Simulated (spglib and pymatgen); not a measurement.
Simulated powder pattern, Co Kα, λ = 1.79026 Å (kinematic, ideal powder, no thermal factors, no anomalous dispersion; the 14 strongest lines at most, above 1 %, up to 2θ = 90°):

```
2θ (°)  I/Imax (%)
------  ----------
29.09          100
29.76           50
29.98           17
30.86           31
31.29           90
34.29           50
36.19           24
37.00           16
37.68           52
39.96           22
49.47           17
56.09           17
56.48           27
64.16           19
```

### Question
Pick the candidate that matches the pattern.
A. CdSe, F-43m (No. 216), a = b = c = 6.1405 Å, α = β = γ = 90.00°
B. PbSe, Fm-3m (No. 225), a = b = c = 6.1817 Å, α = β = γ = 90.00°
C. SnSe, Fm-3m (No. 225), a = b = c = 6.0209 Å, α = β = γ = 90.00°
D. Cs2Se, Pnma (No. 62), a = 8.9644 Å, b = 5.5435 Å, c = 10.8902 Å, α = β = γ = 90.00°

### Answer
D, Cs2Se, Pnma (No. 62), a = 8.9644 Å, b = 5.5435 Å, c = 10.8902 Å, α = β = γ = 90.00°

Other candidates: CdSe, DFT-relaxed, Materials Project mp-2691; PbSe, DFT-relaxed, Materials Project mp-2201; SnSe, DFT-relaxed, Materials Project mp-2693.

Coordinates from mp-1011696 of the Materials Project (computed, not measured). Worked out with spglib and pymatgen to 0.01 Å.
